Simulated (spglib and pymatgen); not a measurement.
Input:

```
CELL_PARAMETERS angstrom
      6.01737     0.00000     0.00000
      0.00000     7.46709     0.00000
      0.00000     0.00000     5.23039
ATOMIC_POSITIONS crystal
  P  0.88135 0.25000 0.45931
  P  0.11865 0.75000 0.54069
  P  0.61865 0.75000 0.95931
  P  0.38135 0.25000 0.04069
  Pd 0.02758 0.25000 0.86901
  Pd 0.97242 0.75000 0.13099
  Pd 0.47242 0.75000 0.36901
  Pd 0.52758 0.25000 0.63099
  Pd 0.17326 0.06344 0.33515
  Pd 0.82674 0.93656 0.66485
  Pd 0.32674 0.93656 0.83515
  Pd 0.67326 0.06344 0.16485
  Pd 0.67326 0.43656 0.16485
  Pd 0.32674 0.56344 0.83515
  Pd 0.82674 0.56344 0.66485
  Pd 0.17326 0.43656 0.33515
```

Task: Find the space group, the conventional cell and the occupied Wyckoff positions.

Result: Orthorhombic, point group mmm, Pearson symbol oP16; the primitive cell holds 16 atoms. Sites, in one of the equivalent choices of origin:

Space group Pnma (No. 62); a = 6.017 Å, b = 7.467 Å, c = 5.230 Å, α = β = γ = 90.00°

```
atom  site  symmetry       x       y       z
----  ----  --------  ------  ------  ------
P       4c       .m.  0.3813  0.2500  0.0407
Pd      4c       .m.  0.0276  0.2500  0.8690
Pd      8d         1  0.1733  0.0634  0.3352
```

The structure is the DFT-relaxed one (GGA, GGA+U or r2SCAN) of Materials Project entry mp-19879. Worked out with spglib and pymatgen to 0.01 Å.
